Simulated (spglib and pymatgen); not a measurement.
**BaH₄(ClO)₂ in P2₁/c**

Space group P2₁/c (No. 14); a = 6.819 Å, b = 11.055 Å, c = 9.808 Å, α = 90.00°, β = 132.92°, γ = 90.00°

```json
[
 {"atom": "Ba", "site": "4e", "symmetry": "1", "x": "0.1055", "y": "0.2166", "z": "0.1461"},
 {"atom": "H", "site": "4e", "symmetry": "1", "x": "0.5281", "y": "0.4391", "z": "0.3816"},
 {"atom": "H", "site": "4e", "symmetry": "1", "x": "0.5664", "y": "0.1253", "z": "0.0429"},
 {"atom": "H", "site": "4e", "symmetry": "1", "x": "0.5042", "y": "0.3625", "z": "0.0995"},
 {"atom": "H", "site": "4e", "symmetry": "1", "x": "0.2396", "y": "0.0642", "z": "0.4883"},
 {"atom": "Cl", "site": "4e", "symmetry": "1", "x": "0.0725", "y": "0.9186", "z": "0.2081"},
 {"atom": "Cl", "site": "4e", "symmetry": "1", "x": "0.6578", "y": "0.1033", "z": "0.2992"},
 {"atom": "O", "site": "4e", "symmetry": "1", "x": "0.4365", "y": "0.8598", "z": "0.0586"},
 {"atom": "O", "site": "4e", "symmetry": "1", "x": "0.3065", "y": "0.3530", "z": "0.0069"}
]
```

**Question.** Generate every atomic position in the conventional cell.

**Answer.** 36 atoms, in fractional coordinates:

```tsv
atom	x	y	z
Ba	0.1055	0.2166	0.1461
Ba	0.1055	0.2834	0.6461
Ba	0.8945	0.7166	0.3539
Ba	0.8945	0.7834	0.8539
H	0.4719	0.5609	0.6184
H	0.4719	0.9391	0.1184
H	0.5281	0.0609	0.8816
H	0.5281	0.4391	0.3816
H	0.4336	0.6253	0.4571
H	0.4336	0.8747	0.9571
H	0.5664	0.1253	0.0429
H	0.5664	0.3747	0.5429
H	0.4958	0.6375	0.9005
H	0.4958	0.8625	0.4005
H	0.5042	0.1375	0.5995
H	0.5042	0.3625	0.0995
H	0.2396	0.0642	0.4883
H	0.2396	0.4358	0.9883
H	0.7604	0.5642	0.0117
H	0.7604	0.9358	0.5117
Cl	0.0725	0.5814	0.7081
Cl	0.0725	0.9186	0.2081
Cl	0.9275	0.0814	0.7919
Cl	0.9275	0.4186	0.2919
Cl	0.3422	0.6033	0.2008
Cl	0.3422	0.8967	0.7008
Cl	0.6578	0.1033	0.2992
Cl	0.6578	0.3967	0.7992
O	0.4365	0.6402	0.5586
O	0.4365	0.8598	0.0586
O	0.5635	0.1402	0.9414
O	0.5635	0.3598	0.4414
O	0.3065	0.1470	0.5069
O	0.3065	0.3530	0.0069
O	0.6935	0.6470	0.9931
O	0.6935	0.8530	0.4931
```

The structure is the DFT-relaxed one (GGA, GGA+U or r2SCAN) of Materials Project entry mp-690703. Worked out with spglib and pymatgen to 0.01 Å.
